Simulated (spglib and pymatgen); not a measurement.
Simulated powder pattern, Cu Kα, λ = 1.54184 Å (kinematic, ideal powder, no thermal factors, no anomalous dispersion; the 14 strongest lines at most, above 1 %, up to 2θ = 90°):

| 2θ (°) | I/Imax (%) |
|---|---|
| 14.53 | 14 |
| 20.60 | 15 |
| 25.30 | 86 |
| 29.29 | 100 |
| 32.84 | 7.5 |
| 36.08 | 7.0 |
| 41.90 | 74 |
| 49.58 | 40 |
| 51.95 | 26 |
| 60.76 | 12 |
| 66.88 | 16 |
| 68.86 | 34 |
| 76.54 | 25 |
| 82.13 | 13 |

Problem. Pick the candidate that matches the pattern.
(A) Cs2YAgBr6, Fm-3m (No. 225), a = b = c = 11.4054 Å, α = β = γ = 90.00°
(B) Cs2YAgI6, Fm-3m (No. 225), a = b = c = 12.1957 Å, α = β = γ = 90.00°
(C) Cs2RbYI6, Fm-3m (No. 225), a = b = c = 13.0492 Å, α = β = γ = 90.00°
(D) Cs2YTlI6, Fm-3m (No. 225), a = b = c = 12.8428 Å, α = β = γ = 90.00°

Solution. B, Cs2YAgI6, Fm-3m (No. 225), a = b = c = 12.1957 Å, α = β = γ = 90.00°

Other candidates: Cs2YAgBr6, DFT-relaxed, Materials Project mp-1112323; Cs2RbYI6, DFT-relaxed, Materials Project mp-1112507; Cs2YTlI6, DFT-relaxed, Materials Project mp-1112156.

Coordinates from mp-1112931 of the Materials Project (computed, not measured). (spglib and pymatgen; tolerance 0.01 Å.)
